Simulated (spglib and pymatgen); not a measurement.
Simulated powder pattern, Cu Kα1, λ = 1.54056 Å (kinematic, ideal powder, no thermal factors, no anomalous dispersion; the 14 strongest lines at most, above 1 %, up to 2θ = 90°):

| 2θ (°) | I/Imax (%) |
|---|---|
| 12.42 | 12 |
| 23.90 | 9.0 |
| 24.98 | 83 |
| 28.92 | 59 |
| 35.62 | 9.5 |
| 41.37 | 100 |
| 48.93 | 55 |
| 51.26 | 17 |
| 59.93 | 14 |
| 65.95 | 20 |
| 67.90 | 24 |
| 75.43 | 28 |
| 80.91 | 20 |
| 89.88 | 9.4 |

To which candidate does the pattern belong?
(A) Pr(Al5Os)2, Cmcm (No. 63), a = 9.1075 Å, b = 10.2518 Å, c = 9.1576 Å, α = β = γ = 90.00°
(B) Sc2(Al3Co)3, Cmcm (No. 63), a = 12.4706 Å, b = 7.2933 Å, c = 9.0048 Å, α = β = γ = 90.00°
(C) Sc6Al16Os7, Fm-3m (No. 225), a = b = c = 12.3370 Å, α = β = γ = 90.00°

C, Sc6Al16Os7, Fm-3m (No. 225), a = b = c = 12.3370 Å, α = β = γ = 90.00°

Other candidates: Pr(Al5Os)2, DFT-relaxed, Materials Project mp-1209309; Sc2(Al3Co)3, DFT-relaxed, Materials Project mp-1209089.

Coordinates from mp-1194206 of the Materials Project (computed, not measured). (spglib and pymatgen; tolerance 0.01 Å.)
